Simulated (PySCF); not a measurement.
C$_{2}$H$_{4}$F (SMILES [CH2]CF), doublet, geometry from GFN2-xTB, with bond 4-1 at 2.4 times its length. Base run: CASSCF(7,5)/6-31G* run with PySCF.

The PySCF input:
```python
from pyscf import gto, scf, mcscf
import numpy

mol = gto.M(
    atom='''
C     1.228281    0.131464    0.148424
C    -0.211391    0.364364    0.287548
F    -0.948811   -0.522678   -0.455364
H     2.087308   -1.764018   -1.355693
H     1.913985    0.758402    0.679129
H    -0.507454    1.373581   -0.050202
H    -0.554782    0.255471    1.331805
''',
    basis='6-31g*',
    charge=0,
    spin=1,
    verbose=4,
)

mf = scf.ROHF(mol)
mf.kernel()
mc = mcscf.CASSCF(mf, 5, 7)
mc.fix_spin_(ss=0.75)
mc.kernel()
occ = numpy.linalg.eigvalsh(mc.fcisolver.make_rdm1(mc.ci, mc.ncas, mc.nelecas))[::-1]
ss = mc.fcisolver.spin_square(mc.ci, mc.ncas, mc.nelecas)[0]
print('natural occupations', occ.round(4), ' <S^2>', round(ss, 4))
```

The base run was repeated with changes; each row names its change, and settings that it needs were set with it.

```
change                                  ΔE vs base (kcal/mol)                 natural occupations  <S^2> of the state  core-seconds (rough)        outcome
--------------------------------------  ---------------------  ----------------------------------  ------------------  --------------------  -------------
base                                                    0.000            2.00 2.00 1.92 1.00 0.09                0.75                     5      converged
state_average = 2 states                               -13.02                                   -                   -                     5      converged
correction = SC-NEVPT2                                 -237.3            2.00 2.00 1.92 1.00 0.09                0.75                     6      converged
active space = 7 electrons, 9 orbitals                      -                                   -                   -                     -  not converged
active space = 7 electrons, 7 orbitals                 -18.49  2.00 1.98 1.92 1.00 0.07 0.02 0.01                0.75                    20      converged
conv_tol = 1e-5                                         0.000            2.00 2.00 1.92 1.00 0.09                0.75                     7      converged
active space = 7 electrons, 8 orbitals                      -                                   -                   -                     -  not converged
active space = 5 electrons, 7 orbitals                 -18.46  1.98 1.92 1.00 0.08 0.02 0.01 0.00                0.75                     5      converged
fix_spin_ = off                                        -14.85            2.00 2.00 1.37 1.00 0.63                0.75                     3      converged
active space = 5 electrons, 6 orbitals                 -15.50       1.98 1.92 1.00 0.08 0.02 0.01                0.75                     8      converged
orbitals = fixed (CASCI)                                 8.73            2.00 2.00 1.95 1.00 0.05                0.75                   0.7      converged
```

Active orbitals are taken around the Fermi level unless the row says otherwise; CASSCF can end in different local minima, and two programs can end on different orbitals. State-averaged rows give the lowest state.

Open shells are given as the SCF converged; they aren't shown to be the lowest states, and a large step between rows can be another state.
